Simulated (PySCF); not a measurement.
Gas-phase reaction: GaHCl₂ → GaH + Cl₂

Method: PySCF energies plus ideal-gas RRHO corrections (1 bar). † marks an energy on the PBE0/def2-TZVP geometry and frequencies; other levels use their own. MP2 freezes the core. All species are closed-shell singlets. Ga: all electrons, no relativistic terms. GaHCl₂, GaH: computed as isolated molecules; such fragments, hydroxides, amides, oligomers or adducts are transient or little studied in the gas. MP2 isn't extrapolated to the basis-set limit.

| level | ΔH°(298 K), kJ |
|---|---|
| HF/def2-TZVP† | ___ |
| MP2/def2-TZVPP† | 524 |
| PBE/def2-TZVP† | 455 |
| PBE0/def2-SVP† | 510 |
| PBE0/def2-TZVP | 481 |
| r2SCAN/def2-TZVP† | ___ |
| ωB97X-V/def2-TZVP† | ___ |

Task: Fill in the missing entries.

Result: 
- HF/def2-TZVP†, ΔH°(298 K), kJ: 497
- r2SCAN/def2-TZVP†, ΔH°(298 K), kJ: 504
- ωB97X-V/def2-TZVP†, ΔH°(298 K), kJ: 493
